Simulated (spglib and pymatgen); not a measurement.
Given:

```cif
data_N2V16
_chemical_formula_sum 'V16 N2'
_space_group_name_H-M_alt 'P 1'
_space_group_IT_number 1
_cell_length_a 8.68459
_cell_length_b 8.68459
_cell_length_c 2.96542
_cell_angle_alpha 90.000
_cell_angle_beta 90.000
_cell_angle_gamma 90.000
loop_
_space_group_symop_operation_xyz
  'x, y, z'
loop_
_atom_site_label
_atom_site_type_symbol
_atom_site_fract_x
_atom_site_fract_y
_atom_site_fract_z
_atom_site_occupancy
V1 V 0.84270 0.15730 0.50000 1
V2 V 0.15730 0.84270 0.50000 1
V3 V 0.34270 0.34270 0.00000 1
V4 V 0.65730 0.65730 0.00000 1
V5 V 0.38733 0.61267 0.50000 1
V6 V 0.61267 0.38733 0.50000 1
V7 V 0.88733 0.88733 0.00000 1
V8 V 0.11267 0.11267 0.00000 1
V9 V 0.88509 0.62675 0.50000 1
V10 V 0.11491 0.37325 0.50000 1
V11 V 0.87325 0.38509 0.00000 1
V12 V 0.12675 0.61491 0.00000 1
V13 V 0.38509 0.87325 0.00000 1
V14 V 0.61491 0.12675 0.00000 1
V15 V 0.37325 0.11491 0.50000 1
V16 V 0.62675 0.88509 0.50000 1
N1 N 0.00000 0.00000 0.50000 1
N2 N 0.50000 0.50000 0.00000 1
```

What is the symmetry of this crystal? Give space group, standard cell and sites.

Tetragonal, point group 4/mmm, Pearson symbol tP18; the primitive cell holds 18 atoms. Sites, in one of the equivalent choices of origin:

Space group P4₂/mnm (No. 136); a = b = 8.685 Å, c = 2.965 Å, α = β = γ = 90.00°

| atom | site | symmetry | x | y | z |
|---|---|---|---|---|---|
| V | 4f | m.2m | 0.3427 | 0.3427 | 0.0000 |
| V | 4f | m.2m | 0.1127 | 0.1127 | 0.0000 |
| V | 8i | m.. | 0.1267 | 0.6149 | 0.0000 |
| N | 2b | m.mm | 0.0000 | 0.0000 | 0.5000 |

Coordinates from mp-1188283 of the Materials Project (computed, not measured). Worked out with spglib and pymatgen to 0.01 Å.
